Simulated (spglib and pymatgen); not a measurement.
A powder of LuAg$_{4}$ is tetragonal.

Simulated powder pattern, Cu Kα, λ = 1.54184 Å (kinematic, ideal powder, no thermal factors, no anomalous dispersion; the 18 strongest lines at most, above 1 %, up to 2θ = 90°):

```csv
2θ (°),I/Imax (%)
18.81,1.9
25.19,2.8
26.73,1.5
37.06,100
42.87,33
43.41,16
62.24,10
62.66,21
74.70,24
75.47,12
78.92,10
```

Problem. Assign Miller indices and find the cell.

Solution. Centring I, a = 6.6709 Å, b = 6.6709 Å, c = 4.1687 Å, α = 90.00°, β = 90.00°, γ = 90.00°. Lines: 18.81° (110), 25.19° (101), 26.73° (200), 37.06° (121)+(211), 42.87° (310)+(130), 43.41° (002), 62.24° (240)+(420), 62.66° (312)+(132), 74.70° (431)+(501), 75.47° (123)+(213), 78.92° (242)+(422). The structure behind the pattern has space group I4/m (No. 87); the lines alone need not fix it.

The structure is the DFT-relaxed one (GGA, GGA+U or r2SCAN) of Materials Project entry mp-568953. Analysis: spglib and pymatgen, 0.01 Å.
